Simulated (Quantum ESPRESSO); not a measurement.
# GdTlS2: which magnetic order is lowest

A self-consistent run ends on one state, which hangs on the start. Several orders of GdTlS2 are started in Quantum ESPRESSO and their energies compared.

Calculated with Quantum ESPRESSO 7.5; PBE; plane waves with SSSP 1.3 efficiency PBE potentials, no spin-orbit coupling.

**1. The starting structure**

The structure is trigonal, space group R-3m (No. 166). The conventional cell has a = 4.067 Å, b = 4.067 Å, c = 22.461 Å, α = 90.00°, β = 90.00°, γ = 120.00°. Nearest to Gd lie 6 S at 2.79 Å. Tl has 6 S at 3.25 Å nearest. Nearest to S lie 3 Gd at 2.79 Å and 3 Tl at 3.25 Å. Farther neighbours and most contacts between anions are not listed.

The cell comes from Materials Project 2023-11-01, a database of computed structures, and need not be the stable phase.

**2. Run 1 (ferro +)**

The signs are those of the starting moments on the seeded atoms, the atoms that are given a moment.

Input file pw.in:

```
&CONTROL
  calculation = 'scf'
  prefix = 'pwscf'
  outdir = './tmp'
  pseudo_dir = './pseudo'
  disk_io = 'nowf'
  tprnfor = .true.
  tstress = .true.
/
&SYSTEM
  ibrav = 0
  nat = 4
  ntyp = 3
  ecutwfc = 50
  ecutrho = 400
  nbnd = 34
  occupations = 'smearing'
  smearing = 'fd'
  degauss = 0.00367493
  nspin = 2
  starting_magnetization(1) = 0.3889
  starting_magnetization(2) = 0
  starting_magnetization(3) = 0
/
&ELECTRONS
  conv_thr = 8d-09
  electron_maxstep = 150
  mixing_beta = 0.3
/
ATOMIC_SPECIES
Gd    157.2500 Gd.paw.z_18.atompaw.wentzcovitch.v1.2.upf
Tl    204.3800 Tl_pbe_v1.2.uspp.F.UPF
S      32.0600 s_pbe_v1.4.uspp.F.UPF
CELL_PARAMETERS angstrom
   2.0336522388    1.1741296675    7.4869391029
  -2.0336522388    1.1741296675    7.4869391029
   0.0000000000   -2.3482593351    7.4869391029
ATOMIC_POSITIONS crystal
Gd      0.0000000000    0.0000000000    0.0000000000
Tl      0.5000000000    0.5000000000    0.5000000000
S       0.2666503400    0.2666503400    0.2666503400
S       0.7333496600    0.7333496600    0.7333496600
K_POINTS automatic
6 6 6 0 0 0
```

The run is started by

```bash
OMP_NUM_THREADS=1 mpirun -n 4 pw.x -nk 4 -in pw.in > pw.out
```

Log:

```text
Program PWSCF v.7.5 starts

     file Gd.paw.z_18.atompaw.wentzcovitch.v1.2.upf: wavefunction(s)  6S 0P 5D 0D 4F 0F renormalized
     Message from routine setup:
     using ibrav=0 with symmetry is DISCOURAGED, use correct ibrav instead

     K-points division:     npool     =       4
     Subspace diagonalization in iterative solution of the eigenvalue problem:

     G-vector sticks info
     --------------------
     sticks:   dense  smooth     PW     G-vecs:    dense   smooth      PW
     Sum        3511    1761    539                97897    34581    5957

     Using Slab Decomposition

     bravais-lattice index     =            0
     lattice parameter (alat)  =      14.8279  a.u.
     unit-cell volume          =     723.8439 (a.u.)^3
     number of atoms/cell      =            4
     number of atomic types    =            3
     number of electrons       =        43.00
     number of Kohn-Sham states=           34
     kinetic-energy cutoff     =      50.0000  Ry
     charge density cutoff     =     400.0000  Ry
     scf convergence threshold =      8.0E-09
     mixing beta               =       0.3000
     number of iterations used =            8  plain     mixing
     Exchange-correlation=  SLA  PW   PBX  PBC
                           (   1   4   3   4   0   0   0)

     celldm(1)=  14.827858  celldm(2)=   0.000000  celldm(3)=   0.000000
     celldm(4)=   0.000000  celldm(5)=   0.000000  celldm(6)=   0.000000

     crystal axes: (cart. coord. in units of alat)
               a(1) = (   0.259177   0.149636   0.954168 )
               a(2) = (  -0.259177   0.149636   0.954168 )
               a(3) = (   0.000000  -0.299272   0.954168 )

     reciprocal axes: (cart. coord. in units 2 pi/alat)
               b(1) = (  1.929181  1.113813  0.349345 )
               b(2) = ( -1.929181  1.113813  0.349345 )
               b(3) = (  0.000000 -2.227626  0.349345 )

     PseudoPot. # 1 for Gd read from file:
     Gd.paw.z_18.atompaw.wentzcovitch.v1.2.upf
     Pseudo is Projector augmented-wave + core cor, Zval = 18.0
     Generated using ATOMPAW code
     Shape of augmentation charge: BESSEL
     Using radial grid of 1110 points,  8 beta functions with:
                l(1) =   0
                l(2) =   0
                l(3) =   1
                l(4) =   1
                l(5) =   2
                l(6) =   2
                l(7) =   3
                l(8) =   3
     Q(r) pseudized with 0 coefficients

     PseudoPot. # 2 for Tl read from file:
     Tl_pbe_v1.2.uspp.F.UPF
     Pseudo is Ultrasoft + core correction, Zval = 13.0
     Generated by new atomic code, or converted to UPF format
     Using radial grid of  899 points,  6 beta functions with:
                l(1) =   0
                l(2) =   0
                l(3) =   1
                l(4) =   1
                l(5) =   2
                l(6) =   2
     Q(r) pseudized with  6 coefficients,  rinner =    1.100   1.100   1.100
                                                       1.100   1.100

     PseudoPot. # 3 for S  read from file:
     s_pbe_v1.4.uspp.F.UPF
     Pseudo is Ultrasoft + core correction, Zval =  6.0
     Generated by new atomic code, or converted to UPF format
     Using radial grid of  907 points,  6 beta functions with:
                l(1) =   0
                l(2) =   0
                l(3) =   1
                l(4) =   1
                l(5) =   2
                l(6) =   2
     Q(r) pseudized with  8 coefficients,  rinner =    1.300   1.300   1.300
                                                       1.300   1.300

     atomic species   valence    mass     pseudopotential
     Gd               18.00   157.25000     Gd( 1.00)
     Tl               13.00   204.38000     Tl( 1.00)
     S                 6.00    32.06000     S ( 1.00)

     Starting magnetic structure
     atomic species   magnetization
     Gd              0.389
     Tl              0.000
     S               0.000

     12 Sym. Ops., with inversion, found

   Cartesian axes

     site n.     atom                  positions (alat units)
         1        Gd     tau(   1) = (   0.0000000   0.0000000   0.0000000  )
         2        Tl     tau(   2) = (   0.0000000  -0.0000000   1.4312516  )
         3        S      tau(   3) = (  -0.0000000  -0.0000000   0.7632875  )
         4        S      tau(   4) = (  -0.0000000  -0.0000000   2.0992158  )

     number of k points=    32  Fermi-Dirac smearing, width (Ry)=  0.0037
                       cart. coord. in units 2pi/alat
        k(    1) = (   0.0000000   0.0000000   0.0000000), wk =   0.0046296
        k(    2) = (   0.0000000  -0.3712710   0.0582241), wk =   0.0277778
        k(    3) = (   0.0000000  -0.7425419   0.1164482), wk =   0.0277778
        k(    4) = (   0.0000000   1.1138129  -0.1746723), wk =   0.0138889
        k(    5) = (  -0.3215301  -0.1856355   0.1164482), wk =   0.0277778
        [... 27 further k-points ...]

     Dense  grid:    97897 G-vectors     FFT dimensions: (  96,  96,  96)

     Smooth grid:    34581 G-vectors     FFT dimensions: (  72,  72,  72)

     Generating pointlists ...
     new r_m :   0.1464 (alat units)  2.1711 (a.u.) for type    1
     new r_m :   0.1708 (alat units)  2.5328 (a.u.) for type    2
     new r_m :   0.1464 (alat units)  2.1711 (a.u.) for type    3

     Initial potential from superposition of free atoms

     starting charge      42.9899, renormalised to      43.0000

     negative rho (up, down):  2.520E-02 2.521E-02
     Starting wfcs are   49 randomized atomic wfcs
     Checking if some PAW data can be deallocated...

     Self-consistent Calculation

     iteration #  1     ecut=    50.00 Ry     beta= 0.30
     Davidson diagonalization with overlap
     ethr =  1.00E-02,  avg # of iterations =  3.3

     negative rho (up, down):  2.521E-02 2.525E-02

     total energy              =    -877.39927075 Ry
     estimated scf accuracy    <       0.48860589 Ry

     total magnetization       =     6.87 Bohr mag/cell
     absolute magnetization    =     6.93 Bohr mag/cell

     iteration #  2     ecut=    50.00 Ry     beta= 0.30
     Davidson diagonalization with overlap
     ethr =  1.14E-03,  avg # of iterations =  3.0

     negative rho (up, down):  2.515E-02 2.515E-02

     total energy              =    -877.51301944 Ry
     estimated scf accuracy    <       0.20026279 Ry

     total magnetization       =     7.00 Bohr mag/cell
     absolute magnetization    =     7.27 Bohr mag/cell

     iteration #  3     ecut=    50.00 Ry     beta= 0.30
     Davidson diagonalization with overlap
     ethr =  4.66E-04,  avg # of iterations =  2.6

     negative rho (up, down):  2.509E-02 2.508E-02

     total energy              =    -877.57415145 Ry
     estimated scf accuracy    <       0.07134904 Ry

     total magnetization       =     6.99 Bohr mag/cell
     absolute magnetization    =     7.08 Bohr mag/cell

     [... further iterations left out ...]

     iteration # 10     ecut=    50.00 Ry     beta= 0.30
     Davidson diagonalization with overlap
     ethr =  1.03E-08,  avg # of iterations =  2.0

     negative rho (up, down):  2.491E-02 2.489E-02

     total energy              =    -877.60121645 Ry
     estimated scf accuracy    <       0.00000171 Ry

     total magnetization       =     7.00 Bohr mag/cell
     absolute magnetization    =     7.05 Bohr mag/cell

     iteration # 11     ecut=    50.00 Ry     beta= 0.30
     Davidson diagonalization with overlap
     ethr =  3.97E-09,  avg # of iterations =  2.4

     negative rho (up, down):  2.491E-02 2.489E-02

     total energy              =    -877.60121727 Ry
     estimated scf accuracy    <       0.00000023 Ry

     total magnetization       =     7.00 Bohr mag/cell
     absolute magnetization    =     7.04 Bohr mag/cell

     iteration # 12     ecut=    50.00 Ry     beta= 0.30
     Davidson diagonalization with overlap
     ethr =  5.26E-10,  avg # of iterations =  2.7

     negative rho (up, down):  2.491E-02 2.489E-02

     total energy              =    -877.60121741 Ry
     estimated scf accuracy    <       0.00000005 Ry

     total magnetization       =     7.00 Bohr mag/cell
     absolute magnetization    =     7.04 Bohr mag/cell

     iteration # 13     ecut=    50.00 Ry     beta= 0.30
     Davidson diagonalization with overlap
     ethr =  1.08E-10,  avg # of iterations =  3.6

     negative rho (up, down):  2.491E-02 2.489E-02

     Magnetic moment per site  (integrated on atomic sphere of radius R)
     atom   1 (R=0.146)  charge= 15.0998  magn=  6.8953
     atom   2 (R=0.171)  charge= 11.4001  magn= -0.0009
     atom   3 (R=0.146)  charge=  5.0723  magn= -0.0050
     atom   4 (R=0.146)  charge=  5.0723  magn= -0.0050

     End of self-consistent calculation

     [... lines left out ...]
     the Fermi energy is     8.6479 ev

!    total energy              =    -877.60121748 Ry
     estimated scf accuracy    <          3.8E-09 Ry
     smearing contrib. (-TS)   =      -0.00000046 Ry
     internal energy E=F+TS    =    -877.60121702 Ry

     The total energy is F=E-TS. E is the sum of the following terms:
     one-electron contribution =    -163.60095693 Ry
     hartree contribution      =     108.66013176 Ry
     xc contribution           =    -102.66235030 Ry
     ewald contribution        =    -254.44383025 Ry
     one-center paw contrib.   =    -465.55421130 Ry

     total magnetization       =     7.00 Bohr mag/cell
     absolute magnetization    =     7.04 Bohr mag/cell

     convergence has been achieved in  13 iterations

     negative rho (up, down):  2.491E-02 2.489E-02

     Forces acting on atoms (cartesian axes, Ry/au):

     atom    1 type  1   force =    -0.00000000    0.00000000   -0.00000000
     atom    2 type  2   force =    -0.00000000    0.00000000   -0.00000000
     atom    3 type  3   force =    -0.00000000   -0.00000000   -0.00015835
     atom    4 type  3   force =    -0.00000000    0.00000000    0.00015835

     Total force =     0.000224     Total SCF correction =     0.000017

     Computing stress (Cartesian axis) and pressure

     negative rho (up, down):  2.491E-02 2.489E-02
          total   stress  (Ry/bohr**3)                   (kbar)     P=        5.43
   0.00004088   0.00000000   0.00000000            6.01        0.00        0.00
  -0.00000000   0.00004088   0.00000000           -0.00        6.01        0.00
   0.00000000   0.00000000   0.00002889            0.00        0.00        4.25

=------------------------------------------------------------------------------=
   JOB DONE.
=------------------------------------------------------------------------------=
```

It took 4.1 min on 4 MPI ranks of Arm Neoverse V1, shared host; peak memory 1.7 GiB.

Spin moment in the atom's sphere by atom:

```csv
atom,spin moment in the atom's sphere (μB)
Gd1,6.90
Tl2,0.00
S3,-0.01
S4,-0.01
```

Numbers from this step:

- smearing term TS: 6.28e-6 eV
- pressure: 0.5425 GPa
- magnetization: 7 μB
- absolute magnetization: 7.044 μB
- final state: ferromagnetic

Spin density in the ac plane of the conventional cell at fractional y = 0.000, with atoms of Gd and Tl and S within 0.2 Å of it.

Ten even steps from '0' (0.00 × 1e0 e/Å³) to '9' (5.79 × 1e0 e/Å³), each cell a mean:
```
64100000000025
00000000000000
00000000000000
00000000000000
00000000000000
00000000000000
00000000000000
00000000000000
00000000000000
00000000000000
00000000000000
00000000000000
00000000000000
00000000000000
00000000000000
00000000000000
00000000000000
00000000000000
00000000000000
00000000000000
00000000000000
00000000000000
00000000000000
96200000000038
```
Columns run along a (4.1 Å), rows up along c (22.5 Å), edges of the conventional cell, whose origin can differ from the input's. Atoms in or near the plane, at fractional coordinates: Gd at (0.00, 0.00), Tl at (0.00, 0.50), S at (0.00, 0.27), S at (0.00, 0.73).

Valence density in the ac plane of the conventional cell at fractional y = 0.000, with atoms of Gd and Tl and S within 0.2 Å of it. It is the smooth field of the valence electrons, not physical close to the nuclei.

Values in units of 1e0 e/Å³, 24 rows by 14 columns, each cell a mean:
```
6.1 4.4 2.0 0.6 0.2 0.1 0.1 0.1 0.1 0.2 0.3 1.0 2.9 5.3
0.1 0.1 0.1 0.1 0.2 0.2 0.3 0.3 0.2 0.2 0.1 0.1 0.1 0.1
0.0 0.0 0.0 0.1 0.1 0.1 0.1 0.2 0.1 0.1 0.1 0.0 0.0 0.0
0.0 0.0 0.0 0.1 0.1 0.2 0.2 0.2 0.2 0.1 0.1 0.0 0.0 0.0
0.1 0.1 0.1 0.1 0.1 0.1 0.2 0.2 0.2 0.1 0.1 0.1 0.1 0.1
0.7 0.7 0.6 0.3 0.1 0.1 0.1 0.1 0.1 0.1 0.2 0.4 0.6 0.7
1.0 0.9 1.0 0.6 0.3 0.1 0.1 0.1 0.1 0.2 0.4 0.8 1.0 0.8
0.5 0.4 0.3 0.2 0.2 0.2 0.2 0.2 0.2 0.2 0.2 0.2 0.4 0.4
0.0 0.1 0.1 0.1 0.1 0.2 0.3 0.3 0.2 0.2 0.1 0.1 0.1 0.1
0.0 0.0 0.1 0.1 0.1 0.2 0.3 0.3 0.3 0.2 0.1 0.1 0.0 0.0
0.3 0.3 0.2 0.1 0.1 0.1 0.1 0.1 0.1 0.1 0.1 0.1 0.2 0.3
1.7 3.3 2.1 0.7 0.2 0.1 0.0 0.0 0.1 0.1 0.3 1.1 2.8 2.9
2.4 2.8 1.6 0.5 0.2 0.1 0.0 0.0 0.1 0.1 0.3 0.9 2.2 2.8
0.2 0.1 0.1 0.1 0.1 0.1 0.1 0.2 0.1 0.1 0.1 0.1 0.1 0.2
0.0 0.0 0.0 0.1 0.1 0.2 0.3 0.3 0.3 0.2 0.1 0.1 0.0 0.0
0.1 0.1 0.1 0.1 0.1 0.2 0.3 0.3 0.2 0.2 0.1 0.1 0.1 0.1
0.6 0.6 0.4 0.3 0.2 0.1 0.2 0.2 0.2 0.2 0.2 0.3 0.5 0.6
0.9 0.9 1.0 0.6 0.3 0.1 0.1 0.1 0.1 0.2 0.4 0.8 1.0 0.8
0.6 0.6 0.4 0.2 0.1 0.1 0.1 0.1 0.1 0.1 0.2 0.3 0.5 0.6
0.1 0.1 0.1 0.1 0.1 0.2 0.2 0.2 0.2 0.1 0.1 0.1 0.1 0.1
0.0 0.0 0.0 0.1 0.1 0.1 0.2 0.2 0.2 0.1 0.1 0.0 0.0 0.0
0.0 0.0 0.0 0.1 0.1 0.1 0.2 0.2 0.1 0.1 0.1 0.0 0.0 0.0
0.3 0.2 0.2 0.1 0.2 0.2 0.3 0.3 0.2 0.2 0.1 0.1 0.2 0.3
8.3 6.0 2.7 0.7 0.2 0.1 0.1 0.1 0.1 0.1 0.3 1.3 4.0 7.2
```
Columns run along a (4.1 Å), rows up along c (22.5 Å), edges of the conventional cell, whose origin can differ from the input's. Atoms in or near the plane, at fractional coordinates: Gd at (0.00, 0.00), Tl at (0.00, 0.50), S at (0.00, 0.27), S at (0.00, 0.73).

[end of part 1 of 2]

[Logs and program files are shortened in this print: banners, set-up blocks, solver, clock and traceback lines can be left out without a mark of their own.]

[Logs are printed without paths, hosts, clocks, repeated set-up lines and the standing remarks that a program may print on its own settings, such as how far it seeks lower states.]

[Hosts, paths, dates, database ids (printed as entryN), source tags and the programs' standing remarks are cut or masked in the printed files.]

[Where a cell is said to come from a database of computed structures, the database is the Materials Project.]
